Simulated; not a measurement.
Input for the program: R-SVWN5/def2-TZVPPD on CH3Br (SMILES CBr) with ghost functions. Files ending in .json are basis or fitting sets from the Basis Set Exchange.

Input for the program:
```yaml
crystal:
  periodic: [false, false, false]
  atoms:
    - {symbol: C, position_ang: [-0.91917140, 1.03794610, 3.47662435]}
    - {symbol: Br, position_ang: [-0.75886046, -0.90276770, 3.26577355]}
    - {symbol: H, position_ang: [-0.75404785, 1.48079990, 2.50045832]}
    - {symbol: H, position_ang: [-0.16466306, 1.35249315, 4.18897262]}
    - {symbol: H, position_ang: [-1.91822139, 1.24513920, 3.84356078]}
basis:
  gaussian:
    orbitals: def2-TZVPPD.json
    ghost_atoms:
      - {symbol: As, position_ang: [-0.16200513, 0.17629576, -0.31535778]}
      - {symbol: H, position_ang: [-1.20082346, -0.91808891, -0.51505773]}
      - {symbol: H, position_ang: [0.96449427, -0.83068732, -0.13223707]}
      - {symbol: H, position_ang: [0.09795560, 0.29750990, -1.81486621]}
hamiltonian:
  xc: {name: SVWN5}
scf: {lower_state_search: off}
```

It printed:

```
Functional definition: SVWN5
[...]
these checks for a lower state are left out or cut short: stability, starts, cluster_reference, orbital_swaps, neighbouring_geometries, increment
integrals: 0.20 GiB planned
1326 factors; their error is unknown
mean field: 1.22 GiB planned
mean field evaluation 1: about -71018.0543 eV, gradient 5.9e1 eV
mean field evaluation 2: about -71003.3872 eV, gradient 8.7e1 eV
mean field evaluation 4: about -71025.6391 eV, gradient 4.8e0 eV
mean field evaluation 8: about -71025.6956 eV, gradient 4.7e-2 eV
mean field evaluation 16: about -71025.6781 eV, gradient 1.8e-5 eV
mean field -71025.67811694 eV, -2610.1455278636 hartree, gradient 1.8e-6 eV, S^2 0.000000; 0 other end points of the search recorded, 0 dependent functions left out
reference -71025.67816658 eV, -2610.1455296879 hartree; 22, 22 occupied and 228, 228 virtual orbitals, 1326 factors
Total energy: -71025.67816658 eV, -2610.1455296879 hartree
Checks for a lower state left out: stability, starts, cluster_reference, orbital_swaps, neighbouring_geometries, increment
```

The run converged.

Cost: around 5 core-seconds (rough).
